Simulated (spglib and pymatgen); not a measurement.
Space group P2₁3 (No. 198); a = b = c = 4.687 Å, α = β = γ = 90.00°

```csv
atom,site,symmetry,x,y,z
Be,4a,.3.,0.8460,0.8460,0.8460
Au,4a,.3.,0.1529,0.1529,0.1529
```

Problem. What layers does a cut along (001) meet, and what is the surface unit cell?

Solution. Surface mesh 4.687 Å × 4.687 Å, angle 90.0°, area 21.97 Å². The stacking repeats (up to a lateral shift) every 4.687 Å. Layers (atoms within 0.1 Å grouped), per mesh:

```json
[
 {"layer": "1", "height (Å)": "0.00", "atoms": "Au Be", "gap to next (Å)": "0.91"},
 {"layer": "2", "height (Å)": "0.91", "atoms": "Be Au", "gap to next (Å)": "1.44"},
 {"layer": "3", "height (Å)": "2.35", "atoms": "Au Be", "gap to next (Å)": "0.91"},
 {"layer": "4", "height (Å)": "3.25", "atoms": "Be Au", "gap to next (Å)": "1.44"}
]
```

Structure: Materials Project mp-30365, relaxed with DFT. By spglib and pymatgen, symprec 0.01 Å.
